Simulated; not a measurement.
The program is run on CdCo2 (P1, 6 atoms in the cell), and the run fails. The aim is a self-consistent single point with DFT, PBE, plane waves, default PAW files.

Cell that was meant: a = 4.8463 Å, b = 4.8463 Å, c = 4.8463 Å, α = 60.00°, β = 60.00°, γ = 60.00°.

Part of the input:

Input for the program:
```yaml
# Co4Cd3
crystal:
  lattice:
    - [0.000000, 3.426863, 3.426863]
[...]
    - { symbol: Co, position: [0.115362, 0.120943, 0.634681], spin: 3.0 }
    - { symbol: Cd, position: [0.749251, 0.755305, 0.749599] }
    - { symbol: Cd, position: [0.505859, 0.495209, 0.501048] }
    - { symbol: Cd, position: [0.745507, 0.766726, 0.741347] }
kpoints:
  mp_grid: { grid: [5, 5, 5] }
hamiltonian:
```

Output, abridged:

```
SCF iter   1: F=—  HF=61253.539196 eV  |F-HF|=—  |Δ(HF+E_count)|=         —  Δρ=3.14e-1 (↑2.37e-1 ↓3.14e-1)  dr2=1.90e2  dr2_m=1.56e1  M=6.369 μB ∫|m|=6.678 μB  β_m=0.30  ethr=3.10e-3  ⟨swp⟩=7.5  Hψ=63790  notcnv=0  defer=133
Mixer restart at iter 1: flushing history
all-band conjugate gradients solve this SCF's bands
preconditioner: auto → Kerker (q_TF=auto, 2.948 Å⁻¹)
   [... lines left out ...]
SCF iter  26: F=—  HF=60993.234279 eV  |F-HF|=—  |Δ(HF+E_count)|=   4.02e-8  S|Δr|=    0.00e0  Δρ=4.79e-5 (↑9.40e-6 ↓4.79e-5)  dr2=2.21e-6  dr2_m=2.79e-7  M=6.365 μB ∫|m|=6.777 μB  β_m=0.26  ethr=1.54e-10  ⟨swp⟩=2.0  Hψ=12360  notcnv=0  recentre
SCF iter  27: F=60993.234279 eV  HF=60993.234279 eV  |F-HF|=8.16e-8  |Δ(HF+E_count)|=   6.21e-8  S|Δr|=    0.00e0  Δρ=1.02e-5 (↑2.28e-6 ↓1.02e-5)  dr2=9.75e-8  dr2_m=1.31e-8  M=6.365 μB ∫|m|=6.777 μB  ethr=7.81e-11  ⟨swp⟩=4.6  Hψ=37517  notcnv=0
Error: refused after 27 iterations: one_centre_occupation = 6.17e0 (threshold 2.00e0); read on the Cd atom at site 6 (counted from 0), in its partial waves of l = 3. The loop had accepted its state. The figure is how many electrons the atom's PAW partial-wave expansion lays in one spin orbital inside its sphere. Of a state that the partial waves describe, at an atom whose sphere does not reach far into another's, it is at most what a level can hold: about one, and more with the corrected tetrahedra; the threshold leaves room over one. Most likely the run has filled a ghost state, a level that the dataset's projectors bind and the atom lacks (a dataset that is sound under one [...]
```

### Question
Find the mistake and give the fix.

### Answer
The fault is one atom entered twice. Two nuclei at or near one point give a huge ion-ion repulsion and overlapping cores, and the electron count is too high as well. To fix it, remove the duplicate atom. The run ended without a result after 27 iterations.

The sound input it was made from differs as follows (other fixes are possible):
```diff
-# Co4Cd3
+# CdCo2
-    - { symbol: Cd, position: [0.745507, 0.766726, 0.741347] }
```

With that input, the run converged in 23 iterations: free energy E − TS (on the zero of these files) -37012.1053 eV; Fermi level (on the code's own zero) 18.17 eV; pressure 6.37 GPa; largest force (vector length) 0.632 eV/Å; size of the cell's spin moment 5.90 μB (DFT, PBE, plane waves, default PAW files).

On the sound input: the starting cell was generated: these elements placed on a structure prototype, without a prior relaxation; it need not be a known phase or ordering of this composition. Its atoms were displaced at random. The magnetic order is the one reached from the typed start; others were not searched systematically. With a pressure of about 6 GPa the cell is away from its equilibrium volume at this level. The program's pressure includes its estimate of the finite-basis (Pulay) stress.
